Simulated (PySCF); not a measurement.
Members of the series GeXY, Y = methyl; each row names its spin state. Isolated molecules, 0 K electronic values unless said otherwise. One relaxed conformer stands for each flexible species; it need not be the lowest. Strings in code marks are SMILES.

Quantity: adiabatic spin-state energy, in kcal/mol. HF references are unrestricted for open shells and restricted for singlets.

A: `[CH3][Ge][CH]=O`: multiplicity 3 minus multiplicity 1
B: `[CH3][Ge][SH]`: multiplicity 3 minus multiplicity 1
C: `[CH3][Ge][F]`: multiplicity 3 minus multiplicity 1
D: `[CH3][Ge][OH]`: multiplicity 3 minus multiplicity 1
E: `[CH3][Ge][AlH2]`: multiplicity 3 minus multiplicity 1

Problem. Order them by adiabatic spin-state energy (lowest first) at the level frozen-core MP2/6-31G* // B3LYP-D3(BJ)/def2-TZVP (PySCF).

Solution. E (-0.72 kcal/mol), A (21.1 kcal/mol), B (34.1 kcal/mol), D (41.6 kcal/mol), C (43.0 kcal/mol)
